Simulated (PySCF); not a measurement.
Gas-phase reaction: BCl2 + 2 BF3 → 2 Cl + 3 BF2

Energies from PySCF, thermal terms from the rigid-rotor harmonic-oscillator model, ideal gas at 1 bar. 'Table' is the NASA 1993 thermochemical table (part measured, part estimated). After a fit of one offset per element over all species, the range-separated, M06-2X, PBE0/def2-QZVP and CCSD(T)/def2-TZVPP enthalpies, where run, lie to one side of the table for BCl2 (+48 kJ/mol), BF2 (+92 kJ/mol): a fault of the table's entry, another state or a shared error of the levels is possible; this was not checked at source. † marks an energy on the PBE0/def2-TZVP geometry and frequencies. Open shells (unrestricted): BCl2 (multiplicity 2), Cl (multiplicity 2), BF2 (multiplicity 2); the rest are closed-shell singlets. Spin-orbit splitting is ignored; it lowers the true energy and changes the entropy of Cl. B3LYP is the form with VWN-RPA correlation. For this reaction the table lies outside the span of B3LYP, CCSD(T), M06-2X, MP2, PBE0, r2SCAN, ωB97M-V, ωB97X-V in their largest bases here; which side is off was not settled. The table's entry may be an old estimate for BCl2, BF2 (not checked at source).

LDA/def2-TZVP† gives ΔH°(298 K) = 1175.7 kJ.

Question: What does B3LYP/def2-TZVP† give, and where does the table lie?

Answer: B3LYP/def2-TZVP†: 999.9 kJ. Table: 823.5 kJ.
